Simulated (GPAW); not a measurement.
# Co2 on Ru4 0001: parallel, opposed and spinless runs

Aim: find out whether Co2 on Ru4 0001 carries moments, and which collinear order costs least.

Calculated with GPAW 26.7.0; PBE; plane waves with GPAW's PAW setups, scalar-relativistic.

### Step 1. The starting structure

The cell holds 6 atoms: 4 Ru and 2 Co. Its edges and angles: a = 2.706 Å, b = 2.706 Å, c = 22.132 Å, α = 90.0°, β = 90.0°, γ = 120.0°. ideal sites on the substrate's mesh, layer spacings from atomic volumes, unrelaxed, 12 A of vacuum. Vacuum lies along c.

### Step 2. Run 1 (ferro ++)

The parallel start comes first: it fits the smallest cell, keeps the most symmetry and shows whether parallel moments form.

Input file order1.py:

```python
import json
import numpy as np
from ase import Atoms
from ase.parallel import paropen, parprint
from gpaw import GPAW

atoms = Atoms(['Ru', 'Ru', 'Ru', 'Ru', 'Co', 'Co'],
    cell=[[2.706, 0.0, 0.0],
         [-1.353, 2.343465, 0.0],
         [0.0, 0.0, 22.1318]],
    scaled_positions=[[0.0, 0.0, 0.271103],
         [0.333333, 0.666667, 0.368006],
         [0.0, 0.0, 0.464908],
         [0.333333, 0.666667, 0.561811],
         [0.0, 0.0, 0.649807],
         [0.333333, 0.666667, 0.728897]],
    pbc=True,
    magmoms=[0.0, 0.0, 0.0, 0.0, 1.8, 1.8])
atoms.calc = GPAW(mode={'name': 'pw', 'ecut': 450},
    xc='PBE',
    kpts={'size': (18, 18, 1), 'gamma': True},
    occupations={'name': 'fermi-dirac', 'width': 0.05},
    convergence={'density': 1e-05, 'energy': 1e-05},
    maxiter=250,
    mixer={'name': 'pulay', 'beta': 0.03, 'nmaxold': 8, 'weight': 100},
    symmetry={'tolerance': 1e-4},
    txt='order1.txt')
e = atoms.get_potential_energy(force_consistent=True)
res = {'free_energy': e, 'energy_sigma0': atoms.get_potential_energy(), 'fermi_energy': atoms.calc.get_fermi_level()}
res['moments'] = atoms.get_magnetic_moments().tolist()
res['total'] = atoms.get_magnetic_moment()
parprint('site moments (muB):', np.round(res['moments'], 3))
parprint(f"total moment: {res['total']:.3f} muB")
parprint(f'free energy: {e:.6f} eV')
atoms.calc.write('order1.gpw')
with paropen('results.json', 'w') as f:
    json.dump(res, f)
```

Started as:

```bash
> OMP_NUM_THREADS=1 mpirun -n 4 gpaw python order1.py > order1.log
```

Numbers of over 12 decimals in the logs are rounded to 6 here.

The log of the run:

```text
site moments (muB): [-0.013  0.029 -0.053 -0.06   1.473  1.833]
total moment: 3.139 muB
free energy: -51.591016 eV

--- order1.txt ---
Input parameters:
  mode=PW(ecut=450),
  convergence={'density': 1e-05, 'energy': 1e-05},
  kpts=MonkhorstPack(size=(18, 18, 1), gamma=True),
  maxiter=250,
  mixer=Pulay(name='pulay', nmaxold=8, beta=0.03, weight=100, sigma=0.015, g_ss=None),
  occupations=Occupations(name='fermi-dirac', width=0.05),
  symmetry=Symmetry(tolerance=0.0001),
  xc=XC(name='PBE')

Diagonalizing LCAO Hamiltonian
Converting LCAO to pw mode

        Co

       Co

        Ru

       Ru

        Ru

       Ru

Atoms  # Å, Bohr magnetons
|   | symbol |         x |        y |         z |    initial magnetic moments |
|---|--------|-----------|----------|-----------|-----------------------------|
| 0 |     Ru |  0.000000 | 0.000000 |  5.999997 | ( 0.0000,  0.0000,  0.0000) |
| 1 |     Ru | -0.000001 | 1.562311 |  8.144635 | ( 0.0000,  0.0000,  0.0000) |
| 2 |     Ru |  0.000000 | 0.000000 | 10.289251 | ( 0.0000,  0.0000,  0.0000) |
| 3 |     Ru | -0.000001 | 1.562311 | 12.433889 | ( 0.0000,  0.0000,  0.0000) |
| 4 |     Co |  0.000000 | 0.000000 | 14.381399 | ( 0.0000,  0.0000,  1.8000) |
| 5 |     Co | -0.000001 | 1.562311 | 16.131803 | ( 0.0000,  0.0000,  1.8000) |

Unit cell  # Å
| periodic |         x |        y |         z |   lengths |     angles |
|----------|-----------|----------|-----------|-----------|------------|
|      yes |  2.706000 | 0.000000 |  0.000000 |  2.706000 |  90.000000 |
|      yes | -1.353000 | 2.343465 |  0.000000 |  2.706000 |  90.000000 |
|      yes |  0.000000 | 0.000000 | 22.131800 | 22.131800 | 119.999997 |

Number of symmetries: 6

BZ-sampling:
  Number of BZ points: 324
  Number of IBZ points: 37

  Monkhorst-Pack size: [18, 18, 1]
  Monkhorst-Pack shift: [0.027778, 0.027778, 0.0]

K-points  # in reciprocal-cell coordinates
|     |                                coordinates |     weight |
|-----|--------------------------------------------|------------|
|   0 | ( -0.00000000,  -0.00000000,   0.00000000) | 0.00308642 |
|   1 | (  0.05555556,  -0.00000000,   0.00000000) | 0.01851852 |
|   2 | (  0.11111111,  -0.05555556,   0.00000000) | 0.01851852 |
|   3 | (  0.11111111,  -0.00000000,   0.00000000) | 0.01851852 |
|   4 | (  0.16666667,  -0.05555556,   0.00000000) | 0.03703704 |
|   5 | (  0.16666667,  -0.00000000,   0.00000000) | 0.01851852 |
|   6 | (  0.22222222,  -0.11111111,   0.00000000) | 0.01851852 |
|   7 | (  0.22222222,  -0.05555556,   0.00000000) | 0.03703704 |
|   8 | (  0.22222222,  -0.00000000,   0.00000000) | 0.01851852 |
|   9 | (  0.27777778,  -0.11111111,   0.00000000) | 0.03703704 |
| ... |                                            |            |
|  36 | (  0.50000000,   0.50000000,   0.00000000) | 0.00925926 |

Plane wave coefficients: 3089
Cutoff: 450.000000 eV

Spin-components: 2 (collinear spins)
Bands:           56
Projectors:      36
Spin-degeneracy: 1
Datatype:        complex128

Parallelization:
  kpt:    4
  domain: 1
  band:   1

Density:
  Valence electrons: 82.0
  Components: 2
  Grid points: [ 14  14 112]
  Charge: 0.0  # |e|

Potential:
  Grid points: [ 14  14 112]

species:
  Ru:
    name:    Ruthenium
    Z:       44.0
    valence: 16
    core:    28
    charge:  0.0  # [|e|]
    compensation charges:
      type: gauss
      rc: 0.39  # [Å]
      lmax: 2
    cutoffs:
      filter: 2.16  # [Å]
      core: 1.30  # [Å]
    projectors
    | kind |    occ | energy [eV] | rcut [Å] |
    |------|--------|-------------|----------|
    |   4s |  2.000 |     -76.316 |    1.281 |
    |   5s |  1.000 |      -4.236 |    1.281 |
    |   4p |  6.000 |     -46.423 |    1.286 |
    |   5p |  0.000 |      -0.913 |    1.286 |
    |   4d |  7.000 |      -5.203 |    1.254 |
    |    d |        |      22.008 |    1.254 |

    Using partial waves for Ru as LCAO basis

  Co:
    name:    Cobalt
    Z:       27.0
    valence: 9
    core:    18
    charge:  0.0  # [|e|]
    compensation charges:
      type: gauss
      rc: 0.32  # [Å]
      lmax: 2
    cutoffs:
      filter: 1.87  # [Å]
      core: 2.55  # [Å]
    projectors
    | kind |    occ | energy [eV] | rcut [Å] |
    |------|--------|-------------|----------|
    |   4s |  2.000 |      -5.469 |    1.005 |
    |   4p |  0.000 |      -1.277 |    1.058 |
    |   3d |  7.000 |      -8.205 |    1.005 |
    |    s |        |      21.742 |    1.005 |
    |    p |        |      25.934 |    1.058 |
    |    d |        |      19.007 |    1.005 |

    Using partial waves for Co as LCAO basis

Reference energy: -568785.919743  # eV

eigensolver:
  PPCG
  Converge bands: occupied
  niter=2

density mixing:
  Pulay-Mixer
  Linear mixing parameters: 0.03
  Old densities: 8
  Fourier metric: weight=100, sigma=0.015

occupation numbers:
  Fermi-Dirac:
    width: 0.0500  # eV

poisson solver:
  ecut: 3600.000000  # eV

xc functional:
  name: PBE with 2 nearest neighbor stencil

convergence criteria:
- Maximum integral of absolute [dens]ity change: 1e-05 electrons / valence electron
- Maximum [total energy] change in last 3 cyles: 1e-05 eV / valence electron
- Maximum integral of absolute [eigenst]ate change: 4e-08 eV^2 / valence electron
maximum number of iterations: 250

SCF iterations
|iter     |      energy | eigst |  dens |  magmom |
|---------|-------------|-------|-------|---------|
|iter:   1|       0s |  -62.728560 | +0.27 |       |  +3.6053|
|iter:   2|       5s | -108.119178 | -0.60 | -0.73 |  +3.5076|
|iter:   3|       9s |  -55.186660 | -0.90 | -0.53 |  +3.4946|
|iter:   4|      14s |  -54.806270 | -2.66 | -1.00 |  +3.4868|
|iter:   5|      18s |  -53.528463 | -2.01 | -1.02 |  +3.4356|
|iter:   6|      23s |  -52.859202 | -1.90 | -1.15 |  +3.3979|
|iter:   7|      27s |  -51.721877 | -1.46 | -1.22 |  +3.3075|
|iter:   8|      32s |  -51.600802 | -2.09 | -1.50 |  +3.2616|
|iter:   9|      36s |  -51.555937 | -2.70 | -1.64 |  +3.2568|
|iter:  10|      41s |  -51.572799 | -2.94 | -1.72 |  +3.2319|
[... 28 iterations left out ...]
|iter:  39|     165s |  -51.565623c| -7.66c| -4.22 |  +3.1384|
|iter:  40|     167s |  -51.565623c| -8.20c| -4.35 |  +3.1385|
|iter:  41|     169s |  -51.565623c| -8.28c| -4.39 |  +3.1386|
|iter:  42|     171s |  -51.565623c| -8.46c| -4.43 |  +3.1388|
|iter:  43|     173s |  -51.565623c| -8.47c| -4.48 |  +3.1390|
|iter:  44|     176s |  -51.565624c| -7.81c| -4.57 |  +3.1392|
|iter:  45|     178s |  -51.565624c| -8.23c| -4.81 |  +3.1393|
|iter:  46|     180s |  -51.565624c| -8.73c| -4.93 |  +3.1393|
|iter:  47|     182s |  -51.565624c| -8.68c| -4.97 |  +3.1394|
|iter:  48|     184s |  -51.565624c| -8.81c| -5.09c|  +3.1394|

Converged in 48 steps
Energy contributions relative to reference atoms: (reference = -568785.919743)

Energy contributions:
  Kinetic:           0.372492
  Coulomb:         -13.026506
  Zero:             -0.282040
  External:          0.000000
  Xc:              -38.604178
  Entropy:          -0.050784
  Spinorbit:         0.000000
  ----------------------------
  Free energy:     -51.591016
  Extrapolated:    -51.565624

dipole moment: (-21.608184, -17.803215, 0.049806)  # |e|*Ang

Total magnetic moment: (0.000000, 0.000000, 3.139428)

Local magnetic moments
|        x |        y |         z |
|----------|----------|-----------|
| 0.000000 | 0.000000 | -0.012654 |  # Ru   0
| 0.000000 | 0.000000 |  0.028695 |  # Ru   1
| 0.000000 | 0.000000 | -0.053171 |  # Ru   2
| 0.000000 | 0.000000 | -0.060285 |  # Ru   3
| 0.000000 | 0.000000 |  1.472730 |  # Co   4
| 0.000000 | 0.000000 |  1.833331 |  # Co   5

Fermi level: 4.757
Eigenvalues  # (at kpt = [-0.000, -0.000, 0.000])
| band index |      eig [eV] | occ [0-1] |      eig [eV] | occ [0-1] |
|------------|---------------|-----------|---------------|-----------|
|          0 |       -68.431 |     1.000 |       -68.420 |     1.000 |
|        ... |               |           |               |           |
|         36 |         2.815 |     1.000 |         3.605 |     1.000 |
|         37 |         2.815 |     1.000 |         3.979 |     1.000 |
|         38 |         3.023 |     1.000 |         3.979 |     1.000 |
|         39 |         3.023 |     1.000 |         4.123 |     1.000 |
|         40 |         3.776 |     1.000 |         4.494 |     0.995 |
|         41 |         3.776 |     1.000 |         4.581 |     0.971 |
|         42 |         3.782 |     1.000 |         4.581 |     0.971 |
|         43 |         4.111 |     1.000 |         5.146 |     0.000 |
|         44 |         4.111 |     1.000 |         5.146 |     0.000 |
|         45 |         4.956 |     0.018 |         5.388 |     0.000 |
|         46 |         4.956 |     0.018 |         5.571 |     0.000 |
|         47 |         5.325 |     0.000 |         5.571 |     0.000 |
|         48 |         5.641 |     0.000 |         5.758 |     0.000 |
|         49 |         5.641 |     0.000 |         5.758 |     0.000 |
|         50 |         5.879 |     0.000 |         5.897 |     0.000 |
|         51 |         5.879 |     0.000 |         5.897 |     0.000 |
|        ... |               |           |               |           |
|         55 |        11.901 |     0.000 |        11.970 |     0.000 |

No gap
No difference between direct/indirect transitions
```

Run time: 3.2 min. Hardware: 4 MPI ranks of Arm Neoverse V2, shared host; peak memory 1.1 GiB.

Spin moment in the augmentation sphere by atom:

```csv
atom,spin moment in the augmentation sphere (μB)
Ru1,-0.01
Ru2,0.03
Ru3,-0.05
Ru4,-0.06
Co5,1.47
Co6,1.83
```

This step gave:

- magnetization: 3.139 μB
- final state: ferromagnetic

After 48 cycles the largest moment stands at 1.83 μB.

### Step 3. Start 2: antiferro +-

Reversing part of the moments tests the sign of the couplings between them.

order2.py is the script of step 2 with these lines changed:

```diff
@@ -17,3 +17,3 @@
     pbc=True,
-    magmoms=[0.0, 0.0, 0.0, 0.0, 1.8, 1.8])
+    magmoms=[0.0, 0.0, 0.0, 0.0, 1.8, -1.8])
 atoms.calc = GPAW(mode={'name': 'pw', 'ecut': 450},
@@ -26,3 +26,3 @@
     symmetry={'tolerance': 1e-4},
-    txt='order1.txt')
+    txt='order2.txt')
 e = atoms.get_potential_energy(force_consistent=True)
@@ -34,3 +34,3 @@
 parprint(f'free energy: {e:.6f} eV')
-atoms.calc.write('order1.gpw')
+atoms.calc.write('order2.gpw')
 with paropen('results.json', 'w') as f:
```

Started as:

```bash
> OMP_NUM_THREADS=1 mpirun -n 4 gpaw python order2.py > order2.log
```

The log of the run:

```text
gpaw.KohnShamConvergenceError

--- order2.txt ---
Input parameters:
  mode=PW(ecut=450),
  convergence={'density': 1e-05, 'energy': 1e-05},
  kpts=MonkhorstPack(size=(18, 18, 1), gamma=True),
  maxiter=250,
  mixer=Pulay(name='pulay', nmaxold=8, beta=0.03, weight=100, sigma=0.015, g_ss=None),
  occupations=Occupations(name='fermi-dirac', width=0.05),
  symmetry=Symmetry(tolerance=0.0001),
  xc=XC(name='PBE')

Diagonalizing LCAO Hamiltonian
Converting LCAO to pw mode

        Co

       Co

        Ru

       Ru

        Ru

       Ru

Atoms  # Å, Bohr magnetons
|   | symbol |         x |        y |         z |    initial magnetic moments |
|---|--------|-----------|----------|-----------|-----------------------------|
| 0 |     Ru |  0.000000 | 0.000000 |  5.999997 | ( 0.0000,  0.0000,  0.0000) |
| 1 |     Ru | -0.000001 | 1.562311 |  8.144635 | ( 0.0000,  0.0000,  0.0000) |
| 2 |     Ru |  0.000000 | 0.000000 | 10.289251 | ( 0.0000,  0.0000,  0.0000) |
| 3 |     Ru | -0.000001 | 1.562311 | 12.433889 | ( 0.0000,  0.0000,  0.0000) |
| 4 |     Co |  0.000000 | 0.000000 | 14.381399 | ( 0.0000,  0.0000,  1.8000) |
| 5 |     Co | -0.000001 | 1.562311 | 16.131803 | ( 0.0000,  0.0000, -1.8000) |

Number of symmetries: 6

BZ-sampling:
  Number of BZ points: 324
  Number of IBZ points: 37

  Monkhorst-Pack size: [18, 18, 1]
  Monkhorst-Pack shift: [0.027778, 0.027778, 0.0]

Plane wave coefficients: 3089
Cutoff: 450.000000 eV

Spin-components: 2 (collinear spins)
Bands:           54
Projectors:      36
Spin-degeneracy: 1
Datatype:        complex128

Parallelization:
  kpt:    4
  domain: 1
  band:   1

Density:
  Valence electrons: 82.0
  Components: 2
  Grid points: [ 14  14 112]
  Charge: 0.0  # |e|

Potential:
  Grid points: [ 14  14 112]

[... setups left out ...]
Reference energy: -568785.919743  # eV

convergence criteria:
- Maximum integral of absolute [dens]ity change: 1e-05 electrons / valence electron
- Maximum [total energy] change in last 3 cyles: 1e-05 eV / valence electron
- Maximum integral of absolute [eigenst]ate change: 4e-08 eV^2 / valence electron
maximum number of iterations: 250

SCF iterations
|iter     |      energy | eigst |  dens |  magmom |
|---------|-------------|-------|-------|---------|
|iter:   1|       0s |  -62.787134 | +0.28 |       |  +0.0000|
|iter:   2|       4s | -107.559386 | -0.52 | -0.74 |  +0.0028|
|iter:   3|       9s |  -54.765653 | -0.83 | -0.54 |  +0.0077|
|iter:   4|      13s |  -54.351035 | -2.62 | -0.94 |  +0.0088|
|iter:   5|      18s |  -53.105609 | -1.79 | -0.98 |  -0.0006|
|iter:   6|      22s |  -55.142264 | -1.66 | -1.15 |  -0.0298|
[...]
[... 230 iterations left out ...]
[...]
|iter: 247|    1079s |  -51.160893 | -2.08 | -1.84 |  -0.7033|
|iter: 248|    1083s |  -51.155524 | -4.13 | -2.16 |  -0.6463|
|iter: 249|    1088s |  -51.174096 | -3.71 | -2.16 |  -0.8435|
|iter: 250|    1092s |  -51.181617 | -4.34 | -2.14 |  -0.9117|
```

Wall time 19 min (4 MPI ranks); peak memory 1.1 GiB.

No converged result was reached; the numbers in the log don't describe the system.

A smaller mixing step or another start is the usual next try.

### Step 4. Run 3 (no spin polarisation)

A run without seeds gives the energy of the state without moments.

nospin.py is the script of step 3 with these lines changed:

```diff
@@ -16,4 +16,3 @@
          [0.333333, 0.666667, 0.728897]],
-    pbc=True,
-    magmoms=[0.0, 0.0, 0.0, 0.0, 1.8, -1.8])
+    pbc=True)
 atoms.calc = GPAW(mode={'name': 'pw', 'ecut': 450},
@@ -26,11 +25,7 @@
     symmetry={'tolerance': 1e-4},
-    txt='order2.txt')
+    txt='nospin.txt')
 e = atoms.get_potential_energy(force_consistent=True)
 res = {'free_energy': e, 'energy_sigma0': atoms.get_potential_energy(), 'fermi_energy': atoms.calc.get_fermi_level()}
-res['moments'] = atoms.get_magnetic_moments().tolist()
-res['total'] = atoms.get_magnetic_moment()
-parprint('site moments (muB):', np.round(res['moments'], 3))
-parprint(f"total moment: {res['total']:.3f} muB")
 parprint(f'free energy: {e:.6f} eV')
-atoms.calc.write('order2.gpw')
+atoms.calc.write('nospin.gpw')
 with paropen('results.json', 'w') as f:
```

Started as:

```bash
> OMP_NUM_THREADS=1 mpirun -n 4 gpaw python nospin.py > nospin.log
```

The log of the run:

```text
free energy: -51.012633 eV

--- nospin.txt ---
Input parameters:
  mode=PW(ecut=450),
  convergence={'density': 1e-05, 'energy': 1e-05},
  kpts=MonkhorstPack(size=(18, 18, 1), gamma=True),
  maxiter=250,
  mixer=Pulay(name='pulay', nmaxold=8, beta=0.03, weight=100, sigma=0.015, g_ss=None),
  occupations=Occupations(name='fermi-dirac', width=0.05),
  symmetry=Symmetry(tolerance=0.0001),
  xc=XC(name='PBE')

[...]
|        ... |               |           |
|         35 |         2.987 |     2.000 |
|         36 |         2.987 |     2.000 |
|         37 |         3.616 |     2.000 |
|         38 |         3.616 |     2.000 |
[...]
|         48 |         5.507 |     0.000 |
|         49 |         5.508 |     0.000 |
|         50 |         5.733 |     0.000 |
|        ... |               |           |
|         53 |         9.339 |     0.000 |

No gap
No difference between direct/indirect transitions

[key lines of the parts left out:]
Free energy:     -51.012633
Converged in 40 steps
dipole moment: (-21.589098, -17.818333, 0.005899)  # |e|*Ang
Fermi level: 4.618
```

The job ended after 91 s (4 MPI ranks; peak memory 0.9 GiB).

This step gave:

| Item | Value |
| --- | --- |
| final state | non-magnetic (no spin polarisation) |

It lies 289 meV a seeded atom over the first start.

### Step 5. Energies of the orders

These are free energies at a smearing of 0.05 eV, so its entropy term is in the differences. They are divided by the number of seeded atoms, so that cells of unlike size compare.

Orders:

```csv
start,final state,typed order kept,energy over the lowest (meV a seeded atom),largest site moment (μB),net moment (μB a primitive cell),mesh matched,CPU time (s)
ferro ++,ferromagnetic,yes,0,1.833,3.139,yes,775.1
no spin polarisation,non-magnetic,-,289.2,0,0,yes,364.3
```

### Step 6. Results

```
lower run                          : with moments
largest site moment                : 1.83 μB
next state                         : non-magnetic, 289 meV a seeded atom higher
energy gained by spin polarisation : 289 meV a seeded atom
```

In words: No opposed order could be compared. The parallel start holds moments up to 1.83 μB. 1 start gave no converged result and is missing from the ranking; a lower order may hide there. No antiferromagnetic order was obtained, so the session says nothing on how the moments order.

[Logs and program files are shortened in this print: banners, set-up blocks, solver, clock and traceback lines can be left out without a mark of their own.]

[Logs are printed without paths, hosts, clocks, repeated set-up lines and the standing remarks that a program may print on its own settings, such as how far it seeks lower states.]

[Hosts, paths, dates, database ids (printed as entryN), source tags and the programs' standing remarks are cut or masked in the printed files.]

[Where a cell is said to come from a database of computed structures, the database is the Materials Project.]
